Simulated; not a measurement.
# Ag2Br (built on the sites of a database entry of Ag2F): a soft mode frozen in

Aim: this structure of Ag2Br (built on the sites of a database entry of Ag2F) is to be tested for unstable modes, and one is followed downhill.

Method: DFT RPBE, scalar-relativistic, plane waves, PAW.

The structure was built from a prototype and need not be the compound's stable phase.

## 1. The structure

The structure is trigonal, space group P-3m1 (No. 164). Conventional cell: a = 3.669 Å, b = 3.669 Å, c = 6.160 Å, α = 90.00°, β = 90.00°, γ = 120.00°. Nearest to Ag lie 3 Ag at 2.90 Å and 3 Br at 2.97 Å. Nearest to Br lie 6 Ag at 2.97 Å. Farther neighbours and most contacts between anions are not listed.

## 2. The dispersion

The cell comes from relaxations at this level that are not shown. The mesh has a single point along some directions, so zone-edge points there are not solved. Linear response on a 3×3×1 q mesh gives force constants as far as a supercell of that size would.

The input, input.yaml:

```yaml
crystal:
  lattice:
    - [3.6689637021, -3.3549e-06, 0.0]
    - [-1.8344789456, 3.177417449, 0.0]
    - [0.0, 0.0, 6.1603525706]
  atoms:
    - { symbol: Ag, position: [0.6666666667, 0.3333333333, 0.3388493192] }
    - { symbol: Ag, position: [0.3333333333, 0.6666666667, 0.6611506808] }
    - { symbol: Br, position: [0.0, 0.0, 0.0] }
kpoints:
  mp_grid: { grid: [12, 12, 6] }
hamiltonian:
  xc: rpbe
scf:
  occupations: { method: methfessel_paxton, width: 0.15 }
output:
  eigenvalues: true
phonons:
  method: dfpt
  qmesh: [3, 3, 1]
  temperatures: { t_max: 1000, t_step: 50 }
  qpath:
    path:
      - [[0.0, 0.0, 0.0], [0.5, 0.0, 0.0], [0.33333333, 0.33333333, 0.0], [0.0, 0.0, 0.0], [0.0, 0.0, 0.5], [0.5, 0.0, 0.5], [0.33333333, 0.33333333, 0.5], [0.0, 0.0, 0.5]]
      - [[0.5, 0.0, 0.5], [0.5, 0.0, 0.0]]
      - [[0.33333333, 0.33333333, 0.5], [0.33333333, 0.33333333, 0.0]]
    npoints: 10
```

The run is started by

```sh
> dft run input.yaml --threads 8 --pin off --max-ram 14336MiB --backend cpu --events-out ev --progress --plain --runs-dir out
```

Numbers of over 12 decimals in the logs are rounded to 6 here.

Output:

```text
Engine: dft, aarch64-unknown-linux-gnu
Pseudopotentials: kind: paw
Pseudopotential: Ag, paw, valence charge 19, recommended cutoff 420 eV (normal), Ag.paw
Pseudopotential: Br, paw, valence charge 7, recommended cutoff 420 eV (normal), Br.paw
Functional definition: RPBE
  parameter kappa = 0.804
  parameter beta = 0.066725
  exchange = rpbe_x(kappa = kappa, mu = beta*pi^2/3)
  correlation = pbe_c(beta = beta)
Crystal: 3 atoms, lattice volume = 71.816 Å³
Basis set: ecut = 420 eV, 1377 PW (Γ), exchange–correlation on 50×50×90 points (8 copies of the dense FFT grid, shifted against one another)
Bands: 27, of which v1, the nominal top of the filled ones, is band 23 counted from 1 (22 counted from 0)
Symmetry: 12 space group operations
k-points: 100 of 864
Non-local potential: Ag, projectors of the file, l = 0: 3, l = 1: 2, l = 2: 2, l = 3: 1
Non-local potential: Br, projectors of the file, l = 0: 2, l = 1: 2, l = 2: 2
PAW form: soft (Blöchl's): semilocal exchange-correlation on the pseudo side does not see the compensation charge
PAW frozen core: Ag, regenerated for the run's functional, and the local potential with it (the file was generated under x = pbe(κ = 0.804, μ = 0.219515), c = pbe(β = 0.066725))
PAW frozen core: Br, regenerated for the run's functional, and the local potential with it (the file was generated under x = pbe(κ = 0.804, μ = 0.219515), c = pbe(β = 0.066725))
PAW one-centre angular grid: Ag, 590 points (default); XC on 64 Gauss nodes
PAW one-centre angular grid: Br, 110 points (default); XC on 64 Gauss nodes
Initial density: superposition of atomic densities (neutral atoms: chi_scale 0, normalization atom), corrected by the library's trained network
Initial wavefunctions: pseudopotential atomic-orbital guess
Functional: x = rpbe, c = pbe(β = 0.066725)
SCF iter   1: F=—  HF=-17986.579991 eV  |F-HF|=—  |Δ(HF+E_count)|=         —  Δρ=4.38e-3  dr2=1.55e-2  ethr=1.77e-3  ⟨swp⟩=5.7  Hψ=10128  notcnv=0
preconditioner: auto → Kerker (q_TF=auto, 2.524 Å⁻¹)  [metal: Δε(μ)=0.094 eV  Ē_g=9.142 eV  σ=0.150 eV  W_gap=0.49  n_scr=22 (ndim 8)  ℏωp=23.6 eV  f_vac=0.008  D(μ)=0.64/eV (n_scr^D=2)]
SCF iter   2: F=—  HF=-17986.578968 eV  |F-HF|=—  |Δ(HF+E_count)|=   1.02e-3  S|Δr|=    0.00e0  Δρ=1.93e-3  dr2=4.35e-3  ethr=3.45e-5  ⟨swp⟩=2.2  Hψ=4822  notcnv=0
SCF iter   3: F=—  HF=-17986.578464 eV  |F-HF|=—  |Δ(HF+E_count)|=   5.04e-4  S|Δr|=    0.00e0  Δρ=8.47e-4  dr2=1.30e-3  ethr=9.66e-6  ⟨swp⟩=1.2  Hψ=2708  notcnv=0
SCF iter   4: F=—  HF=-17986.578246 eV  |F-HF|=—  |Δ(HF+E_count)|=   2.18e-4  S|Δr|=    0.00e0  Δρ=2.82e-4  dr2=1.70e-4  ethr=2.90e-6  ⟨swp⟩=2.4  Hψ=4064  notcnv=0
SCF iter   5: F=—  HF=-17986.578230 eV  |F-HF|=—  |Δ(HF+E_count)|=   1.61e-5  S|Δr|=    0.00e0  Δρ=1.22e-4  dr2=1.71e-5  ethr=3.78e-7  ⟨swp⟩=2.2  Hψ=4054  notcnv=0
SCF iter   6: F=—  HF=-17986.578229 eV  |F-HF|=—  |Δ(HF+E_count)|=   1.36e-6  S|Δr|=    0.00e0  Δρ=4.51e-5  dr2=1.96e-6  ethr=3.80e-8  ⟨swp⟩=2.0  Hψ=4119  notcnv=0
SCF iter   7: F=—  HF=-17986.578227 eV  |F-HF|=—  |Δ(HF+E_count)|=   1.21e-6  S|Δr|=    0.00e0  Δρ=1.46e-5  dr2=3.05e-7  ethr=4.35e-9  ⟨swp⟩=2.0  Hψ=4146  notcnv=0
SCF iter   8: F=—  HF=-17986.578227 eV  |F-HF|=—  |Δ(HF+E_count)|=   1.89e-7  S|Δr|=    0.00e0  Δρ=5.64e-6  dr2=3.72e-8  ethr=6.78e-10  ⟨swp⟩=2.0  Hψ=4144  notcnv=0
SCF iter   9: F=—  HF=-17986.578228 eV  |F-HF|=—  |Δ(HF+E_count)|=   2.20e-8  S|Δr|=    0.00e0  Δρ=1.56e-6  dr2=2.47e-9  ethr=8.28e-11  ⟨swp⟩=2.0  Hψ=4067  notcnv=0
SCF iter  10: F=—  HF=-17986.578228 eV  |F-HF|=—  |Δ(HF+E_count)|=   2.79e-9  S|Δr|=    0.00e0  Δρ=4.92e-7  dr2=1.89e-10  ethr=5.48e-12  ⟨swp⟩=2.0  Hψ=4156  notcnv=0
SCF iter  11: F=—  HF=-17986.578228 eV  |F-HF|=—  |Δ(HF+E_count)|=  9.82e-11  S|Δr|=    0.00e0  Δρ=1.70e-7  dr2=1.61e-11  ethr=1.00e-12  ⟨swp⟩=2.1  Hψ=3965  notcnv=0
SCF iter  12: F=-17986.578228 eV  HF=-17986.578228 eV  |F-HF|=0.00e0  |Δ(HF+E_count)|=  1.09e-11  S|Δr|=    0.00e0  Δρ=4.87e-8  dr2=1.90e-12  ethr=1.00e-12  ⟨swp⟩=6.5  Hψ=12646  notcnv=0
SCF 1 converged in 12 iterations: F = -17986.578228 eV  dr2 = 1.90e-12
  greatest PAW one-centre occupation: 1.000 electrons in one spin orbital (limit 2), on the Ag atom at site 1 (counted from 0), in its partial waves of l = 0
phonons: the bands overlap, so this run is a metal and interpolates without the dipole-dipole term. If the crystal is really an insulator or semiconductor, its LO-TO splitting is missing
NSCF: frozen V_eff on 100 k-points
WARN: eigensolver did not converge (k=5): 1 band(s) unlocked after 20 sweeps at ethr=1.62e-12 eV (storage-precision floor; scheduled 1.00e-12 eV) (lowest unlocked band 26, counted from 0; max residual 1.10e-5 eV among the unlocked bands, 1.10e-5 eV over every band; other slots of this pass that fall short are told together in one closing line; warning suppressed until the next SCF loop or pass starts)
WARN: eigensolver did not converge in 7 slots of this pass, the one above among them; of largest residual over every band (k=11): 1 band(s) unlocked (lowest unlocked band 26, counted from 0; max residual 2.18e-5 eV among the unlocked bands, 2.18e-5 eV over every band); of lowest unlocked band (k=5): band 26
NSCF: frozen V_eff on 436 k-points
DFPT response loops at q = (0, 0, 0) (fractional): preconditioner auto → Kerker (q_TF=auto, 2.524 Å⁻¹) (partly filled bands, converged f_vac=0.009); β = 1.00, the filter's whole step (`scf.mixing.beta` (0.50) is not read by the response loops under this deck's `scf.mixing.preconditioner`; to damp them name `kerker` or `kerker_dos`, under which they read `scf.mixing.beta`, and type it under 1.00, their step now; both keys bind the ground state too); Broyden in place of MSR1
NSCF: frozen V_eff on 1728 k-points
DFPT response loops at q = (0, 0.333333, 0) (fractional): mixed as the last ones told, above
NSCF: frozen V_eff on 1728 k-points
DFPT response loops at q = (0.333333, 0.333333, 0) (fractional): mixed as the last ones told, above
SCF converged after 12 iterations
Stability not checked: this state was not tested for a lower state beside it, because cold or Methfessel-Paxton smearing, or corrected tetrahedra, fill the levels in a way that the test cannot read (fill_not_monotonic; see scf.lower_state_search)
Free energy (F): -17986.578228 eV
Harris-Foulkes:  -17986.578228 eV  (|F-HF|=0.00e0)
Internal energy: -17986.578975 eV  (E = F + TS)
E sigma→0 (E₀):  -17986.578415 eV
Entropy (-TS):   0.000748 eV (0.249 meV/atom)
Fermi energy:    9.524722 eV
--- Per-component energies (eV) ---
  E_band       = -719.906141
  E_kinetic    = 1186.373407
  E_local      = -6552.732006  (includes V_loc(G=0)·N_el)
  E_nonlocal   = 232.067054
  E_hartree    = 2910.786699
  E_xc         = -631.722398
  E_vxc        = -567.790449  (∫ρ·V_xc dr)
  E_paw        = -10075.906891  (= ΣΔE_a)
  E_vpaw       = -839.398134  (= ΣTr[D̂ρ^β])
  E_aug_tail   = 0.000650  (compensation charges beyond the density's cutoff)
  E_ewald      = -5055.164728
  E_core_change = -0.280762  (= ΣΔE_core)
  E_smearing   = 0.000748  (= −TS)
  E_closure    = 0.000000  (closes the sum)
  Σ components = -17986.578228   (vs F -17986.578228, Δ=0.00e0)
--- Band table (eV; the first three rows and the last of 100) ---
  k-point 0: bands = [... 19 lower, 6.2199, 6.3138, 8.5699, 8.5699, 14.2619, 14.5130, 18.4959, 18.4959]
  k-point 1: bands = [... 19 lower, 6.2907, 6.5940, 8.5195, 8.5195, 12.9571, 15.6189, 18.6297, 18.6297]
  k-point 2: bands = [... 19 lower, 6.4216, 7.4951, 8.4125, 8.4125, 11.5955, 16.4439, 18.5184, 18.9740]
  k-point 99: bands = [... 19 lower, 6.7954, 6.7954, 7.2648, 10.7702, 10.7702, 14.0235, 16.1728, 16.1728]
--- Phonons (Γ-DFPT): 4 representative perturbations + reference (Σ response iterations 12) ---
  ASR residual: 5.043e-5 → 0.000e0 eV/Å²; symmetrization residual: 1.743e-5 eV/Å²
  ASR residual per site (eV/Å²): 5.04e-5 5.04e-5 1.57e-5
  Γ frequencies (cm⁻¹): 0.00 0.00 0.00 36.09 36.09 80.94 80.94 89.30 128.96
--- Phonons (arbitrary-q DFPT): 3 irreducible q on the 3×3×1 mesh ---
  q = [0.0000, 0.0000, 0.0000] (star 1, of the zone-centre solve; hermiticity 4.68e-6, symmetrization 2.34e-6): 0.00 0.00 0.00 36.09 36.09 80.94 80.94 89.30 128.96
  q = [0.0000, 0.3333, 0.0000] (star 6, 6 solved perturbations in 4392 linear systems a pass and spin channel, the states on 864 of 864 k-point pairs; hermiticity 5.78e-6, symmetrization 2.53e-6): -25.65 23.21 31.75 46.67 60.40 79.47 89.85 105.16 117.06
  q = [0.3333, 0.3333, 0.0000] (star 2, 4 solved perturbations in 2052 linear systems a pass and spin channel, the states on 864 of 864 k-point pairs; hermiticity 3.47e-6, symmetrization 1.80e-6): -41.48 18.73 18.73 25.32 78.51 92.17 92.17 111.47 111.47
  sum rule: each row above includes the acoustic sum rule's correction from the zone centre's row sums; it moved no ω² by more than (0.36 cm⁻¹)²
  mesh force constants: q→R imaginary residual 0.00e0; ASR residual 5.043e-5 → 0.000e0 eV/Å²; symmetrization residual 1.776e-15 eV/Å²
  interpolated dispersion: 93 rows × 9 modes
  density of states and harmonic sums: on the 21×21×10 q-mesh, interpolated from the force constants of a 3×3×1 supercell (no non-analytic term)
  largest difference from the sums on the solved wave vectors: F 1.12e-1 eV, S 1.44e-4 and C_V 3.15e-5 eV/K
  zero-point energy: 0.034256 eV/cell   skipped modes (ω ≤ 0): 361, of them read as no rigid motion or as one in doubt: 358 (8.562e-1 modes/cell left out, lowest -49.51 cm⁻¹)   left out of the sums: 9.52e-2 of the cell's modes: C_V's classical limit lies that fraction below 3 k_B per atom; for a crystal, a wire or a layer, F and S can be off by more, and a phonons.interpolated_qmesh denser along its periods is the remedy for the sampling
```

It took 2.8 min on 8 threads of Arm Neoverse V2, shared host; peak memory 3.4 GiB; 21 min of CPU time.

In the SCF lines HF is the Harris–Foulkes energy and dr2 the Hartree energy of the density residual, in eV; the loop may stop once dr2 is under the threshold and the program's other checks hold. Hψ counts applications of the Hamiltonian.

Numbers from this step:

- volume per atom: 23.94 Å³
- gap on the k-mesh: 0 eV
- sum-rule residual before enforcement: 5.04e-5 eV/Å²
- point group: -3m
- highest optical mode at the zone centre (no LO-TO term): 129.0 cm⁻¹
- lowest optical zone-centre mode: 36.09 cm⁻¹
- lowest mode on the q mesh (acoustic modes at Γ apart): -41.48 cm⁻¹
- highest frequency at a solved wavevector (no LO-TO term at Γ): 129.0 cm⁻¹

Frequencies (cm⁻¹) solved at each irreducible wavevector; negative means imaginary. Frequencies by wavevector, by row:

```
q in reciprocal lattice units  star  mode 1  mode 2  mode 3  mode 4  mode 5  mode 6  mode 7  mode 8  mode 9
                        0 0 0     1       0       0       0    36.1    36.1    80.9    80.9    89.3     129
                   0 0.3333 0     6   -25.6    23.2    31.8    46.7    60.4    79.5    89.8   105.2   117.1
              0.3333 0.3333 0     2   -41.5    18.7    18.7    25.3    78.5    92.2    92.2   111.5   111.5
```

Symmetry leaves 3 wavevectors to solve. The lowest mode among them, the acoustic zeros apart, lies at q = (0.333, 0.333, 0) and is imaginary, 41.5i cm⁻¹, so the energy falls along it.

## 3. The mode frozen in, largest atomic shift 0 Å

The mode followed lies at q = (0.333, 0.333, 0) with frequency 41.5i cm⁻¹, the softest among the wavevectors solved. At small amplitude the distorted cell has space group no. 147 by a symmetry search on the positions. The undistorted cell that holds it gives the zero of energy on the same k mesh.

System of this step: Ag2Br (built on the sites of a database entry of Ag2F). The structure is trigonal, space group P-3m1 (No. 164). Conventional cell: a = 3.669 Å, b = 3.669 Å, c = 6.160 Å, α = 90.00°, β = 90.00°, γ = 120.00°. Nearest to Ag lie 3 Ag at 2.90 Å and 3 Br at 2.97 Å. Nearest to Br lie 6 Ag at 2.97 Å. Farther neighbours and most contacts between anions are not listed.

The input, input.yaml:

```yaml
crystal:
  lattice:
    - [0.0, 0.0, 6.1603525706]
    - [5.5034484585, 3.1774107391, 0.0]
    - [5.8109e-06, 6.3548315431, 0.0]
  atoms:
    - { symbol: Ag, position: [0.3388493192, 0.3333333333, 0.0] }
    - { symbol: Ag, position: [0.3388493192, 0.6666666667, 0.3333333333] }
    - { symbol: Ag, position: [0.3388493192, 0.0, 0.6666666667] }
    - { symbol: Ag, position: [0.6611506808, 0.0, 0.3333333333] }
    - { symbol: Ag, position: [0.6611506808, 0.3333333333, 0.6666666667] }
    - { symbol: Ag, position: [0.6611506808, 0.6666666667, 1.0] }
    - { symbol: Br, position: [0.0, 0.3333333333, 0.3333333333] }
    - { symbol: Br, position: [0.0, 0.6666666667, 0.6666666667] }
    - { symbol: Br, position: [0.0, 0.0, 1.0] }
kpoints:
  mp_grid: { grid: [6, 6, 6] }
hamiltonian:
  xc: rpbe
scf:
  occupations: { method: methfessel_paxton, width: 0.15 }
output:
  forces: true
  stress: true
  eigenvalues: true
```

Output:

```text
[...]
Crystal: 9 atoms, lattice volume = 215.449 Å³
Basis set: ecut = 420 eV, 4221 PW (Γ), exchange–correlation on 90×90×90 points (8 copies of the dense FFT grid, shifted against one another)
Bands: 81, of which v1, the nominal top of the filled ones, is band 68 counted from 1 (67 counted from 0)
Symmetry: 36 space group operations
[...]
k-points: 34 of 216
[...]
k-point 0: bands = [... 64 lower, 8.1976, 8.5672, 8.5672, 11.9519, 11.9519, 11.9519, 11.9519, 12.4512, ... 9 higher]
  k-point 1: bands = [... 64 lower, 8.0321, 8.2313, 8.4964, 10.4091, 11.2888, 11.3393, 12.8896, 13.1224, ... 9 higher]
  k-point 2: bands = [... 64 lower, 7.6518, 7.6560, 8.2733, 9.0122, 10.6604, 10.9269, 12.5540, 13.1791, ... 9 higher]
  k-point 33: bands = [... 64 lower, 8.2485, 8.2485, 9.6693, 9.6693, 9.6693, 12.9759, 12.9759, 12.9759, ... 9 higher]
[key lines of the parts left out:]
SCF converged after 9 iterations
Free energy (F): -53959.729871 eV
Fermi energy:    9.425990 eV
P = ⅓ Tr σ = -0.0262 GPa (-0.262 kbar)
```

Elapsed: 3.9 s, on 8 threads; peak memory 1.2 GiB; 28 s of CPU time.

This run has no spin polarisation although its electron count is odd.

Numbers from this step:

* pressure: -0.02621 GPa
* energy from the undistorted cell: 0 meV/atom

## 4. The mode frozen in, largest atomic shift 0.32 Å

The atoms are moved along the unstable eigenvector, the largest shift by 0.32 Å, with the cell fixed.

The input, input.yaml:

```yaml
crystal:
  lattice:
    - [0.0, 0.0, 6.1603525706]
    - [5.5034484585, 3.1774107391, 0.0]
    - [5.8109e-06, 6.3548315431, 0.0]
  atoms:
    - { symbol: Ag, position: [0.3388492859, 0.3477773033, -0.007222161] }
    - { symbol: Ag, position: [0.3388493525, 0.6594447676, 0.3477773033] }
    - { symbol: Ag, position: [0.3388493192, -0.0072223329, 0.6594445957] }
    - { symbol: Ag, position: [0.6611506475, 0.007222161, 0.3188893634] }
    - { symbol: Ag, position: [0.6611507141, 0.3188893633, 0.6738885657] }
    - { symbol: Ag, position: [0.6611506808, 0.6738895236, 1.007221547] }
    - { symbol: Br, position: [6.281e-07, 0.3333333333, 0.3333333333] }
    - { symbol: Br, position: [-0.0519438226, 0.6666664772, 0.6666668561] }
    - { symbol: Br, position: [0.0519450788, 1.895e-07, 0.9999998105] }
kpoints:
  mp_grid: { grid: [6, 6, 6] }
hamiltonian:
  xc: rpbe
scf:
  occupations: { method: methfessel_paxton, width: 0.15 }
output:
  forces: true
  stress: true
  eigenvalues: true
```

Output:

```text
[...]
k-point 0: bands = [... 64 lower, 8.1968, 8.4623, 8.4623, 11.9911, 11.9911, 12.0284, 12.0284, 12.1466, ... 7 higher]
  k-point 1: bands = [... 64 lower, 8.0297, 8.2956, 8.3959, 10.4490, 11.2839, 11.3546, 12.8639, 13.1930, ... 7 higher]
  k-point 2: bands = [... 64 lower, 7.6595, 7.9867, 8.1918, 9.1037, 10.5951, 10.9913, 12.7001, 13.2882, ... 7 higher]
  k-point 43: bands = [... 64 lower, 8.2226, 8.2226, 9.6910, 9.6910, 9.7383, 12.7964, 12.7964, 13.0535, ... 7 higher]
[key lines of the parts left out:]
SCF converged after 8 iterations
Free energy (F): -53959.760905 eV
Fermi energy:    9.485653 eV
P = ⅓ Tr σ = 0.3258 GPa (3.258 kbar)
```

The job ended after 4.5 s (8 threads; peak memory 1.2 GiB).

This step gave:

| Quantity | Value |
| --- | --- |
| pressure | 0.3258 GPa |
| energy from the undistorted cell | -3.507 meV/atom |

The energy, extrapolated to zero smearing, is -3.51 meV/atom against the undistorted cell.

The run ends at a pressure of 0.33 GPa, with forces up to 0.12 eV/Å.

## 5. Energy along the mode, all amplitudes (two of the runs are shown above)

An imaginary frequency means negative curvature, so the energy should fall and then rise again as anharmonic terms take over.

This step gave:

```yaml
depth_at_the_lowest_point_sampled: 3.507 meV/atom
largest_atomic_shift_at_that_point: 0.32 Å
```

Table of energy from the parent by largest atomic shift:

```
largest atomic shift (Å)  energy from the parent (meV/atom)
                   0.000                                  0
                   0.040                             -0.114
                   0.080                             -0.442
                   0.140                              -1.24
                   0.220                              -2.52
                   0.320                              -3.51
                   0.450                              -1.70
                   0.600                               7.33
```

Displacement at unit largest shift by atom:

```
atom  x (Å)  y (Å)  z (Å)  size
 Ag1   0.25   0.00   0.00  0.25
 Ag2  -0.12   0.21   0.00  0.25
 Ag3  -0.12  -0.21   0.00  0.25
 Ag4   0.12  -0.21   0.00  0.25
 Ag5  -0.25   0.00   0.00  0.25
 Ag6   0.12   0.21   0.00  0.25
 Br7   0.00   0.00   0.00  0.00
 Br8   0.00   0.00  -1.00  1.00
 Br9   0.00   0.00   1.00  1.00
```

The lowest of the steps tried is at 0.32 Å, 3.51 meV/atom below the parent; the bottom of the well need not coincide with a step.

(Continued in part 2 of 2.)

[Logs are printed without paths, hosts, clocks, repeated set-up lines and the standing remarks that a program may print on its own settings, such as how far it seeks lower states.]

[Hosts, paths, dates, database ids (printed as entryN), source tags and the programs' standing remarks are cut or masked in the printed files.]
